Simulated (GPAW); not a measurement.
## Ti on a Zr site in ZrB: the Ti K absorption edge

What would an atomic-resolution core-loss or X-ray measurement see at and around this defect? System: Ti on a Zr site in ZrB.

Program: GPAW 26.7.0. Level of theory: X-ray absorption from dipole matrix elements to empty bands, plane-wave PAW PBE. Results are calculated unless marked as measured.

## (1) The structure

The cell holds 16 atoms: 1 Ti, 7 Zr and 8 B. Its edges and angles: a = 6.576 Å, b = 6.576 Å, c = 6.576 Å, α = 60.0°, β = 60.0°, γ = 60.0°. It derives from ZrB. Ti on a Zr site, neutral, in a 16-site supercell of ZrB.

As a file:

```xyz
16
Lattice="0.0000 4.6500 4.6500 4.6500 0.0000 4.6500 4.6500 4.6500 0.0000" Properties=species:S:1:pos:R:3 pbc="T T T"
Ti    4.6500    4.6603    0.0177
Zr    2.3250    2.3250    0.0000
Zr    2.3250    0.0000    2.3250
Zr    0.0000    2.3250    2.3250
Zr    4.6500    2.3250    2.3250
Zr    2.3250    4.6500    2.3250
Zr    2.3250    2.3250    4.6500
Zr    4.6500    4.6500    4.6500
B     2.3250    2.3250    2.3250
B     4.6421    4.6467    2.3210
B     4.6687    2.3498    4.6733
B     2.2949    4.6460    4.6429
B     6.9925    4.6518    4.6379
B     4.6671    6.9740    4.6170
B     4.7190    4.6248    7.0079
B     6.9750    6.9750    6.9750
```

## (2) Relaxation

Bond lengths around the absorber set the edge shape, so the atoms are relaxed before any spectrum.

relax.py

```python
import numpy as np
from ase import Atoms
from ase.parallel import parprint, paropen
from gpaw import GPAW, PW, FermiDirac, Mixer, MixerDif, setup_paths
from ase.optimize import BFGS

atoms = Atoms('TiZr7B8',
    cell=[[0, 4.65, 4.65],
     [4.65, 0, 4.65],
     [4.65, 4.65, 0]],
    scaled_positions=[[0.0030013, 0.0007959, 0.9992131],
     [0, 0, 0.5],
     [0, 0.5, 0],
     [0.5, 0, 0],
     [0, 0.5, 0.5],
     [0.5, 0, 0.5],
     [0.5, 0.5, 0],
     [0.5, 0.5, 0.5],
     [0.25, 0.25, 0.25],
     [0.2500628, 0.2490834, 0.7492247],
     [0.2531594, 0.7518485, 0.2521752],
     [0.7520425, 0.2464412, 0.2470932],
     [0.2470142, 0.7503935, 0.7533669],
     [0.7444977, 0.2483987, 0.7552854],
     [0.7434133, 0.7636715, 0.2511764],
     [0.75, 0.75, 0.75]],
    pbc=True)
atoms.calc = GPAW(legacy_gpaw=True, mode=PW(400, force_complex_dtype=True), xc='PBE', setups={},
    kpts={'size': (3, 3, 3), 'gamma': True}, occupations=FermiDirac(0.08),
    charge=0, mixer=Mixer(0.1, 5, 50), maxiter=150,
    convergence={'density': 0.0001, 'eigenstates': 1e-6}, txt='relax.txt')
steps = []
opt = BFGS(atoms, logfile='-')
opt.attach(lambda: steps.append([atoms.get_potential_energy(), float(np.linalg.norm(atoms.get_forces(), axis=1).max())]))
done = opt.run(fmax=0.06, steps=35)
out = dict(done=bool(done), steps=steps, frac=atoms.get_scaled_positions().tolist())
import json
with paropen('out.json', 'w') as f:
    json.dump(out, f)
```

The run is started by

```sh
$ OMP_NUM_THREADS=1 mpirun -n 4 gpaw python relax.py
```

Numbers of over 12 decimals in the logs are rounded to 6 here.

The log of the run:

```text
Input parameters:
  convergence: {density: 0.0001,
                eigenstates: 1e-06}
  kpts: {gamma: True,
         size: (3, 3, 3)}
  maxiter: 150
  mixer: {backend: pulay,
          beta: 0.1,
          method: separate,
          nmaxold: 5,
          weight: 50}
  mode: {ecut: 400.0,
         force_complex_dtype: True,
         name: pw}
  occupations: {fixmagmom: False,
                name: fermi-dirac,
[...]
Forces in eV/Ang:
[...]
14 B     0.02112   -0.00708   -0.02933
 15 B     0.03107   -0.00859    0.00329
Step     Time          Energy          fmax
BFGS:    0 22:58:10     -115.189428        1.037787
BFGS:    1 22:58:27     -115.247337        0.828713
BFGS:    2 22:58:52     -115.361062        0.307798
BFGS:    3 22:59:09     -115.371383        0.268767
BFGS:    4 22:59:26     -115.376467        0.129338
BFGS:    5 22:59:41     -115.377648        0.036826
[key lines of the parts left out:]
Converged after 7 iterations.
Dipole moment: (-0.733773, 0.014978, -0.091217) |e|*Ang
Free energy:   -115.377648
Fermi level: 9.65201
```

Wall time 2.4 min (4 MPI ranks of Arm Neoverse V1, shared host); peak memory 0.33 GiB; 9.7 min of CPU time.

In 5 steps the energy fell by 188 meV (energies extrapolated to zero smearing) and the largest force to 0.037 eV/Å. Atom 11 (B; the text counts from 1, the script from 0) is among those that moved most, by 0.10 Å.

## (3) Ground state of the crystal

A plain self-consistent run shows whether there is a gap, which decides the set-up of the core-hole run.

scf.py

```python
import numpy as np
from ase import Atoms
from ase.parallel import parprint, paropen
from gpaw import GPAW, PW, FermiDirac, Mixer, MixerDif, setup_paths
from gpaw.test import gen
setup_paths.insert(0, '.')
gen('Ti', name='nch1s', xcname='PBE', corehole=(1, 0, 0), write_xml=True)
from gpaw.mpi import world
world.barrier()

atoms = Atoms('TiZr7B8',
    cell=[[0, 4.65, 4.65],
     [4.65, 0, 4.65],
     [4.65, 4.65, 0]],
    scaled_positions=[[0.9998428, 0.0006215, 0.0003925],
     [0.9996252, 0.0000542, 0.5007906],
     [0.9991001, 0.5009968, 0.0004916],
     [0.4991238, 0.0011002, 0.0004206],
     [0.9992833, 0.5011454, 0.5003792],
     [0.4988826, 0.0010725, 0.500724],
     [0.4995703, 0.5001108, 0.0008022],
     [0.5001198, 0.5007851, 0.5004256],
     [0.2487709, 0.2507378, 0.2505918],
     [0.2411921, 0.2438154, 0.758105],
     [0.2424538, 0.7576661, 0.2429096],
     [0.7582184, 0.241959, 0.242368],
     [0.2417202, 0.7581618, 0.7588216],
     [0.7581655, 0.242557, 0.7579978],
     [0.7579654, 0.7594449, 0.2417713],
     [0.7491147, 0.7504119, 0.7505653]],
    pbc=True)
atoms.calc = calc = GPAW(legacy_gpaw=True, mode=PW(400, force_complex_dtype=True), xc='PBE', setups={0: 'nch1s'},
    kpts={'size': (4, 4, 4), 'gamma': True}, occupations=FermiDirac(0.05),
    charge=0, mixer=Mixer(0.1, 5, 50), maxiter=150,
    convergence={'density': 0.0001, 'eigenstates': 1e-6}, txt='scf.txt')
energy = atoms.get_potential_energy() + calc.get_reference_energy()
ef = calc.get_fermi_level()
out = dict(energy=energy, fermi=ef, forces=atoms.get_forces().tolist())
parprint(f'all-electron energy {energy:.4f} eV, Fermi level {ef:.4f} eV')
ev = np.array([[calc.get_eigenvalues(k, s) for k in range(len(calc.get_ibz_k_points()))] for s in range(calc.get_number_of_spins())])
out['homo'], out['lumo'], out['counts'] = ev[ev < ef].max(), ev[ev > ef].min(), sorted(set((ev < ef).sum((0, 2)).tolist()))
out['filled'] = (ev[:, 0] < ef).sum(1).tolist()
import json
with paropen('out.json', 'w') as f:
    json.dump(out, f)
```

The run is started by

```sh
$ OMP_NUM_THREADS=1 mpirun -n 4 gpaw python scf.py
```

The log of the run:

```text
Input parameters:
  convergence: {density: 0.0001,
                eigenstates: 1e-06}
  kpts: {gamma: True,
         size: (4, 4, 4)}
  maxiter: 150
  mixer: {backend: pulay,
          beta: 0.1,
          method: separate,
          nmaxold: 5,
          weight: 50}
  mode: {ecut: 400.0,
         force_complex_dtype: True,
         name: pw}
  occupations: {fixmagmom: False,
                name: fermi-dirac,
                width: 0.05}
  setups: {0: nch1s}
  xc: PBE

Initialize ...

[... PAW data sets ...]

Reference energy: -713834.929934  # eV

Spin-paired calculation

[... convergence settings ...]
Symmetries present (total): 1
  [... symmetry matrices ...]

64 k-points: 4 x 4 x 4 Monkhorst-Pack grid + [1/8,1/8,1/8]
36 k-points in the irreducible part of the Brillouin zone
       k-points in crystal coordinates                weights
   0:     0.00000000    0.00000000    0.00000000          1/64
   1:     0.00000000    0.00000000    0.25000000          2/64
   2:     0.00000000    0.00000000    0.50000000          1/64
   3:     0.00000000    0.25000000   -0.25000000          2/64
   4:     0.00000000    0.25000000    0.00000000          2/64
   5:     0.00000000    0.25000000    0.25000000          2/64
   6:     0.00000000    0.25000000    0.50000000          2/64
   7:     0.00000000    0.50000000    0.00000000          1/64
   8:     0.00000000    0.50000000    0.25000000          2/64
   9:     0.00000000    0.50000000    0.50000000          1/64
          ...
  35:     0.50000000    0.50000000    0.50000000          1/64

Wave functions: Plane wave expansion
  Cutoff energy: 400.000 eV
  Number of coefficients (min, max): 3615, 3695
  Pulay-stress correction: 0.000000 eV/Ang^3 (de/decut=0.000000)
  Using FFTW library
  Wavefunction extrapolation:
    Improved wavefunction reuse through dual PAW basis

Occupation numbers: Fermi-Dirac:
  width: 0.0500  # eV

Eigensolver
   Davidson(niter=2)

Densities:
  Coarse grid: 32*32*32 grid
  Fine grid: 64*64*64 grid
  Total Charge: 0.000000

Density mixing:
  Method: separate
  Backend: pulay
  Linear mixing parameter: 0.1
  old densities: 5
  Width of damping distribution: 1.1
  Damping of long wavelength oscillations: 50

[... Hamiltonian set-up ...]
Number of atoms: 16
Number of atomic orbitals: 136
Number of bands in calculation: 76
Number of valence electrons: 120
Bands to converge: occupied

... initialized

Initializing position-dependent things.

Density initialized from atomic densities
Creating initial wave functions:
  76 bands from LCAO basis set

                     Zr    B
              Zr    B

               Zr    B
        Ti    B     Zr    B
             Zr   B

              Zr    B
       Zr    B

Atomic positions and initial magnetic moments

Positions:
   0 Ti     0.004715    4.651094    4.652159    ( 0.0000,  0.0000,  0.0000)
   1 Zr     2.328928    6.976933    4.648509    ( 0.0000,  0.0000,  0.0000)
   2 Zr     2.331921    4.648101    6.975451    ( 0.0000,  0.0000,  0.0000)
   3 Zr     0.007072    2.322881    2.326042    ( 0.0000,  0.0000,  0.0000)
   4 Zr     4.657089    6.973431    6.976993    ( 0.0000,  0.0000,  0.0000)
   5 Zr     2.333354    4.648171    2.324791    ( 0.0000,  0.0000,  0.0000)
   6 Zr     2.329245    2.326732    4.648517    ( 0.0000,  0.0000,  0.0000)
[...]
13 B      4.652580    7.050159    4.653360    ( 0.0000,  0.0000,  0.0000)
  14 B      4.655655    4.648776    7.055958    ( 0.0000,  0.0000,  0.0000)
  15 B      6.979544    6.973512    6.972799    ( 0.0000,  0.0000,  0.0000)

Unit cell:
           periodic     x           y           z      points  spacing
  1. axis:    yes    0.000000    4.650000    4.650000    32     0.1678
  2. axis:    yes    4.650000    0.000000    4.650000    32     0.1678
  3. axis:    yes    4.650000    4.650000    0.000000    32     0.1678

  Lengths:   6.576093   6.576093   6.576093
  Angles:   60.000000  60.000000  60.000000

Effective grid spacing dv^(1/3) = 0.1831

iter:   1  -121.852899
iter:   2  -118.615950   -0.81  -1.04
iter:   3  -114.930242   -0.24  -1.14
iter:   4  -114.981259   -1.15  -1.64
iter:   5  -115.039262   -2.13  -1.74
iter:   6  -115.216018   -2.08  -1.81
iter:   7  -115.133250   -1.72  -1.98
iter:   8  -115.131223   -2.69  -2.48
iter:   9  -115.115393c  -2.61  -2.51
iter:  10  -115.115232c  -3.40  -2.93
iter:  11  -115.115232c  -4.09  -2.90
iter:  12  -115.113261c  -3.36  -2.89
iter:  13  -115.113045c  -4.90  -3.52
iter:  14  -115.113020c  -6.04c -3.95
iter:  15  -115.113097c  -5.24  -4.04c
iter:  16  -115.113012c  -5.86  -3.92
iter:  17  -115.113012c  -6.65c -4.59c

Converged after 17 iterations.

Dipole moment: (-0.733645, 0.014967, -0.091221) |e|*Ang

Energy contributions relative to reference atoms: (reference = -713834.929934)

Kinetic:       +204.915930
Potential:     -182.873146
External:        +0.000000
XC:            -138.916006
Entropy (-ST):   -0.090469
Local:           +1.805445
SIC:             +0.000000
--------------------------
Free energy:   -115.158247
Extrapolated:  -115.113012

Showing only first 2 kpts
 Kpt  Band  Eigenvalues  Occupancy
  0    58     11.58670    0.00000
  0    59     11.58681    0.00000
  0    60     11.58709    0.00000
  0    61     12.07012    0.00000

  1    58     10.58097    0.00000
  1    59     11.06449    0.00000
  1    60     11.07038    0.00000
  1    61     11.11495    0.00000

Fermi level: 9.79876

No gap
No difference between direct/indirect transitions

Forces in eV/Ang:
  0 Ti   -0.00741    0.01217    0.01916
  1 Zr    0.00437   -0.00977    0.00944
  2 Zr   -0.00262    0.01079   -0.00079
  3 Zr   -0.02534    0.01029    0.00274
  4 Zr   -0.02588    0.00497   -0.00730
  5 Zr   -0.02222    0.00943    0.00796
  6 Zr    0.00006   -0.00440    0.00923
[...]
13 B     0.01409    0.02957   -0.01770
 14 B     0.01843   -0.00496   -0.00264
 15 B     0.02696   -0.00445    0.00753
Scalar-relativistic atomic PBE calculation for Ti (Titanium, Z=22)
Core hole in 1s state (1s occupation: 2.0)
600 radial gridpoints.
|------------------------------------------------|
|------------------------------------------------|
[... the atom generator's iteration count ...]

Energy contributions:
-------------------------
Kinetic:     +860.511654
XC:           -41.917692
Potential:  -1672.060769
-------------------------
Total:       -853.466807

state      eigenvalue         ekin         rmax
-----------------------------------------------
1s^2.0 :  -178.884102   236.117456        0.046
2s^2.0 :   -19.728922    40.906723        0.269
2p^6.0 :   -16.326572    39.665249        0.220
3s^2.0 :    -2.301366     8.380954        0.869
3p^6.0 :    -1.428160     7.112963        0.902
3d^2.0 :    -0.156485     3.683416        0.981
4s^2.0 :    -0.164137     0.832643        2.921
4p^0.0 :    -0.053893     0.437167        3.813
-----------------------------------------------
(units: Bohr and Hartree)

Generating PAW setup
Kinetic energy of the core from tauc = 796.397006
Cutoffs:
rc(s)=2.400
rc(p)=2.000
rc(d)=2.000
rc(vbar)=1.800
rc(comp)=2.300
rc(nct)=2.400

Kinetic energy of the core states: 792.039849
Charge: 0.0
Core electrons: 10.0
Valence electrons: 12.0
Pseudo-core charge: 0.000001
Shape function alpha=1.890
Pseudo-electron charge 6.356241
state    eigenvalue         norm
--------------------------------
3s(2) :    -2.301366     0.296262
4s(2) :    -0.164137     0.992018
3p(6) :    -1.428160     0.433832
4p(0) :    -0.053893     0.982293
3d(2) :    -0.156485     0.588344
*d    :     0.843515
--------------------------------

Diagonalizing with gridspacing h=0.050

state   all-electron     PAW
-------------------------------
3s:      -2.301366    -2.301666
3p:      -1.428160    -1.428851
3d:      -0.156485    -0.156983
*f:                    0.063889
-------------------------------
all-electron energy -713950.0429 eV, Fermi level 9.7988 eV
```

It took 94 s on 4 MPI ranks; peak memory 0.38 GiB.

The mesh shows no gap, so the system is treated as a metal and the core electron is put at the Fermi level (neutral cell).

## (4) Reference energy of the cell

The photon energy needs a difference of total energies, so the cell and mesh of the coming hole run are first run without a hole.

scf.py, as its differences from that of step 3:

```diff
@@ -32,3 +32,3 @@
 atoms.calc = calc = GPAW(legacy_gpaw=True, mode=PW(400, force_complex_dtype=True), xc='PBE', setups={0: 'nch1s'},
-    kpts={'size': (4, 4, 4), 'gamma': True}, occupations=FermiDirac(0.05),
+    kpts={'size': (3, 3, 3), 'gamma': True}, occupations=FermiDirac(0.1),
     charge=0, mixer=Mixer(0.1, 5, 50), maxiter=150,
```

The log of the run:

```text
Input parameters:
  convergence: {density: 0.0001,
                eigenstates: 1e-06}
  kpts: {gamma: True,
         size: (3, 3, 3)}
  maxiter: 150
  mixer: {backend: pulay,
          beta: 0.1,
          method: separate,
          nmaxold: 5,
          weight: 50}
  mode: {ecut: 400.0,
         force_complex_dtype: True,
         name: pw}
  occupations: {fixmagmom: False,
                name: fermi-dirac,
[...]
4s(2) :    -0.164137     0.992018
3p(6) :    -1.428160     0.433832
4p(0) :    -0.053893     0.982293
3d(2) :    -0.156485     0.588344
*d    :     0.843515
--------------------------------

Diagonalizing with gridspacing h=0.050

state   all-electron     PAW
-------------------------------
3s:      -2.301366    -2.301666
3p:      -1.428160    -1.428851
3d:      -0.156485    -0.156983
*f:                    0.063889
-------------------------------
all-electron energy -713950.2194 eV, Fermi level 9.6851 eV
[key lines of the parts left out:]
Converged after 18 iterations.
Dipole moment: (-0.734039, 0.015056, -0.091160) |e|*Ang
Free energy:   -115.429678
Fermi level: 9.68506
```

The job ended after 49 s (4 MPI ranks; peak memory 0.33 GiB; 3.3 min of CPU time).

Reference energy: -713950.219 eV with the cores included.

(Continued in part 2 of 3.)

[Banner, clock and machine lines of the logs are left out without a mark of their own.]

[Logs are printed without paths, hosts, clocks, repeated set-up lines and the standing remarks that a program may print on its own settings, such as how far it seeks lower states.]

[Hosts, paths, dates, database ids (printed as entryN), source tags and the programs' standing remarks are cut or masked in the printed files.]

[Lists of maxima count a maximum above −3 eV only where it reaches 4 % of the highest in the window and stands out from its surroundings by 2 % of it (1.5 % where it reaches 55 %); shoulders and weaker maxima are passed over, and of the rest the first, up to two pre-edge ones and the few strongest are named.]
